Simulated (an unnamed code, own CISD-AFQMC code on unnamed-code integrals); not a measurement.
H4BNSi, SMILES `B[Si]N` (lower singlet) (charge 0, multiplicity 1). This singlet lies 0.72 eV below the relaxed triplet at the level frozen-core CCSD(T)/cc-pVTZ // PBE0-D3(BJ)/def2-TZVP (unnamed code).

Cartesian coordinates (Å):
```xyz
7

B     -1.4592    -0.0790    -0.0758
Si     0.2655    -1.0588    -0.2273
N      1.4952     0.0812     0.0777
H     -2.0343     0.3166    -1.0537
H     -2.1130    -0.1290     0.9310
H      2.4656    -0.1889     0.0557
H      1.3804     1.0580     0.2924
```
Charge 0, spin multiplicity 1.

Frozen-core energies in cc-pVDZ from the unnamed code at a geometry from PBE0-D3(BJ)/def2-TZVP; the HF reference has <S^2> = 0.00 and the T1 diagnostic is 0.021.

| level | energy (Ha) |
|---|---|
| HF | -370.34359 |
| MP2 | -370.67980 |
| CCSD | -370.72403 |

Task: Estimate the energies of CCSD(T), CCSDT, phaseless AFQMC, CISD trial (own CISD-AFQMC code on the unnamed code integrals; ±0.39 mHa) and CCSDT(Q), and give each level's difference from CCSDT(Q).

Result: 
| level | energy (Ha) | difference from CCSDT(Q) (mHa) |
|---|---|---|
| MP2 | -370.67980 | 57.90 |
| CCSD | -370.72403 | 13.67 |
| CCSD(T) | -370.73543 | 2.27 |
| CCSDT | -370.73671 | 0.99 |
| phaseless AFQMC, CISD trial (own CISD-AFQMC code on the unnamed code integrals; ±0.39 mHa) | -370.73763 | 0.07 |
| CCSDT(Q) | -370.73770 | 0.00 |
